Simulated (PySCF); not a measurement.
Gas-phase reaction: 2 H2SiO + 3 HOF → SiH2F2 + H2O2 + SiF(OH)3

Computed with PySCF (xtb for GFN2) and rigid-rotor harmonic-oscillator thermochemistry at 1 bar. S°(298 K) at PBE0/def2-TZVP differs from the NASA 1993 table for H2O2 (-8 J/mol/K); whether the harmonic model or the table's entry is off was not settled. † marks an energy on the PBE0/def2-TZVP geometry and frequencies; other levels use their own. MP2 freezes the core. 6-31G* has spherical d functions here. All species are closed-shell singlets. B3LYP is the form with VWN-RPA correlation. No R ln 2 is added for the mirror-image form of H2O2, SiF(OH)3. H2SiO, SiF(OH)3: computed as isolated molecules; such fragments, hydroxides, amides, oligomers or adducts are transient or little studied in the gas. MP2 isn't extrapolated to the basis-set limit; its ΔH°(298 K) is -1810.4 kJ in def2-SVP and -1898.4 kJ in def2-TZVPP. The harmonic model lacks anharmonicity and excited electronic states, which grow with temperature; levels with a mode under 35 cm⁻¹ are left out. Internal rotation in H2O2, SiF(OH)3 is treated as a harmonic vibration of one conformer, which makes the entropy rough. Warning, point group unlike the PBE0 one: H2O2, SiF(OH)3 (B3LYP/6-31G*, GFN2-xTB).

```
level              ΔE electronic, kJ  ΔH°(298 K), kJ  ΔS°(298 K), J/K  ΔG°(1600 K), kJ
-----------------  -----------------  --------------  ---------------  ---------------
B3LYP/6-31G*                   -1743           -1708             -315            -1236
GFN2-xTB                       -1284           -1252             -325             -767
M06-2X/def2-TZVP†              -1943           -1908             -332            -1410
MP2/def2-SVP†                  -1846           -1810             -332            -1313
PBE0/def2-TZVP                 -1852           -1817             -332            -1319
```
ΔH° is lowest at M06-2X/def2-TZVP† and highest at GFN2-xTB. No reference value is set beside these.
